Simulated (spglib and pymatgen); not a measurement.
A powder of Pr(AlGe)2 is trigonal.

Simulated powder pattern, Cu Kα, λ = 1.54184 Å (kinematic, ideal powder, no thermal factors, no anomalous dispersion; the 18 strongest lines at most, above 1 %, up to 2θ = 90°):

| 2θ (°) | I/Imax (%) |
|---|---|
| 12.72 | 18 |
| 27.33 | 100 |
| 35.43 | 65 |
| 38.81 | 11 |
| 42.37 | 49 |
| 44.42 | 5.4 |
| 46.20 | 18 |
| 51.16 | 18 |
| 56.38 | 17 |
| 58.80 | 19 |
| 64.47 | 6.7 |
| 68.53 | 14 |
| 69.74 | 9.0 |
| 72.56 | 8.7 |
| 73.00 | 15 |
| 77.50 | 8.1 |
| 80.22 | 7.1 |
| 87.79 | 5.4 |

Q: Assign Miller indices and find the cell.

A: Centring P, a = b = 4.267 Å, c = 6.961 Å, α = β = 90.00°, γ = 120.00°. Lines: 12.72° (0001), 27.33° (0 1 -1 1)+(1 0 -1 1), 35.43° (0 1 -1 2)+(1 0 -1 2), 38.81° (0003), 42.37° (1 1 -2 0), 44.42° (1 1 -2 1), 46.20° (1 0 -1 3)+(0 1 -1 3), 51.16° (2 0 -2 1)+(0 2 -2 1), 56.38° (2 0 -2 2)+(0 2 -2 2), 58.80° (1 1 -2 3), 64.47° (0 2 -2 3)+(2 0 -2 3), 68.53° (1 2 -3 1)+(2 1 -3 1), 69.74° (1 1 -2 4), 72.56° (0 1 -1 5)+(1 0 -1 5), 73.00° (1 2 -3 2)+(2 1 -3 2), 77.50° (3 0 -3 0), 80.22° (2 1 -3 3)+(1 2 -3 3), 87.79° (2 0 -2 5)+(0 2 -2 5). The structure behind the pattern has space group P-3m1 (No. 164); the lines alone need not fix it.

The structure is the DFT-relaxed one (GGA, GGA+U or r2SCAN) of Materials Project entry mp-1207205. By spglib and pymatgen, symprec 0.01 Å.
